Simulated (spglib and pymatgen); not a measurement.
Simulated powder pattern, Cu Kα, λ = 1.54184 Å (kinematic, ideal powder, no thermal factors, no anomalous dispersion; the 14 strongest lines at most, above 1 %, up to 2θ = 90°):

```json
[
 {"2θ (°)": "8.71", "I/Imax (%)": "73"},
 {"2θ (°)": "17.48", "I/Imax (%)": "23"},
 {"2θ (°)": "25.07", "I/Imax (%)": "31"},
 {"2θ (°)": "25.81", "I/Imax (%)": "47"},
 {"2θ (°)": "28.70", "I/Imax (%)": "25"},
 {"2θ (°)": "31.55", "I/Imax (%)": "45"},
 {"2θ (°)": "32.00", "I/Imax (%)": "100"},
 {"2θ (°)": "33.80", "I/Imax (%)": "40"},
 {"2θ (°)": "33.99", "I/Imax (%)": "34"},
 {"2θ (°)": "36.11", "I/Imax (%)": "49"},
 {"2θ (°)": "38.47", "I/Imax (%)": "41"},
 {"2θ (°)": "50.30", "I/Imax (%)": "23"},
 {"2θ (°)": "51.59", "I/Imax (%)": "22"},
 {"2θ (°)": "62.58", "I/Imax (%)": "27"}
]
```

**Question.** Which structure gives this pattern?
A. Ca3BiN, Pm-3m (No. 221), a = b = c = 4.9004 Å, α = β = γ = 90.00°
B. Ca4In2N, I4₁/amd, origin choice 1 (No. 141), a = b = 4.9353 Å, c = 29.1542 Å, α = β = γ = 90.00°
C. InNi3N, Pm-3m (No. 221), a = b = c = 3.8399 Å, α = β = γ = 90.00°
D. Ca2InN, Cmcm (No. 63), a = 3.5026 Å, b = 20.2935 Å, c = 4.9745 Å, α = β = γ = 90.00°

**Answer.** D, Ca2InN, Cmcm (No. 63), a = 3.5026 Å, b = 20.2935 Å, c = 4.9745 Å, α = β = γ = 90.00°

Other candidates: Ca3BiN, DFT-relaxed, Materials Project mp-31149; Ca4In2N, DFT-relaxed, Materials Project mp-20419; InNi3N, DFT-relaxed, Materials Project mp-1070713.

Coordinates from mp-510086 of the Materials Project (computed, not measured). (spglib and pymatgen; tolerance 0.01 Å.)
